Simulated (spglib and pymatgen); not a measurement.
LiVPO₅: one structure

Space group Pnma (No. 62); a = 7.5540 Å, b = 6.3679 Å, c = 7.2944 Å, α = β = γ = 90.00°

```
atom  site  symmetry       x       y       z
----  ----  --------  ------  ------  ------
Li      4a        -1  0.0000  0.0000  0.0000
V       4c       .m.  0.1711  0.2500  0.2806
P       4c       .m.  0.1255  0.7500  0.3762
O       4c       .m.  0.0442  0.2500  0.5098
O       8d         1  0.1288  0.5564  0.2469
O       4c       .m.  0.2071  0.2500  0.0010
O       4c       .m.  0.3867  0.2500  0.3461
```

Primitive lattice vectors (Å):
```
7.5540  0.0000  0.0000
0.0000  6.3679  0.0000
0.0000  0.0000  7.2944
```

Q: Compute the reciprocal basis b1, b2, b3 (a_i·b_j = 2π δ_ij).

A: rows in 1/Å:
```
0.8318  0.0000  0.0000
0.0000  0.9867  0.0000
0.0000  0.0000  0.8614
```

Zone volume 0.7069 Å⁻³.

Q: How many irreducible k-points remain of a Γ-centred 5×5×5 mesh, with time reversal?

A: 27 of 125.

Structure: Materials Project mp-26963, relaxed with DFT. Analysis: spglib and pymatgen, 0.01 Å.
